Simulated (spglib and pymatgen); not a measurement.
**LaHO₂ in P2₁/m**

Space group P2₁/m (No. 11); a = 4.4413 Å, b = 3.9350 Å, c = 6.4141 Å, α = γ = 90.00°, β = 107.49°

| atom | site | symmetry | x | y | z |
|---|---|---|---|---|---|
| La | 2e | m | 0.6691 | 0.2500 | 0.3068 |
| H | 2e | m | 0.0185 | 0.2500 | 0.9272 |
| O | 2e | m | 0.2401 | 0.2500 | 0.4620 |
| O | 2e | m | 0.2407 | 0.2500 | 0.9394 |

Question: Expand the sites to the full conventional cell.

Answer: 8 atoms, in fractional coordinates:

```csv
atom,x,y,z
La,0.3309,0.7500,0.6932
La,0.6691,0.2500,0.3068
H,0.0185,0.2500,0.9272
H,0.9815,0.7500,0.0728
O,0.2401,0.2500,0.4620
O,0.7599,0.7500,0.5380
O,0.2407,0.2500,0.9394
O,0.7593,0.7500,0.0606
```

The structure is the DFT-relaxed one (GGA, GGA+U or r2SCAN) of Materials Project entry mp-626724. Analysis: spglib and pymatgen, 0.01 Å.
